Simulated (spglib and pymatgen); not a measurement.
La₃Ga: one structure

```yaml
crystal:
  lattice:
    - [4.93068, 0.00000, 0.00000]
    - [0.00000, 4.93068, 0.00000]
    - [0.00000, 0.00000, 4.93068]
  atoms:
    - { symbol: La, position: [0.00000, 0.50000, 0.50000] }
    - { symbol: La, position: [0.50000, 0.00000, 0.50000] }
    - { symbol: La, position: [0.50000, 0.50000, 0.00000] }
    - { symbol: Ga, position: [0.00000, 0.00000, 0.00000] }
```

Problem. Write the same structure as an XYZ file.

Solution. 
```xyz
4
Lattice="4.9307 0.0000 0.0000 0.0000 4.9307 0.0000 0.0000 0.0000 4.9307" Properties=species:S:1:pos:R:3 pbc="T T T"
La     0.0000     2.4653     2.4653
La     2.4653     0.0000     2.4653
La     2.4653     2.4653     0.0000
Ga     0.0000     0.0000     0.0000
```

Structure: Materials Project mp-20487, relaxed with DFT. Worked out with spglib and pymatgen to 0.01 Å.
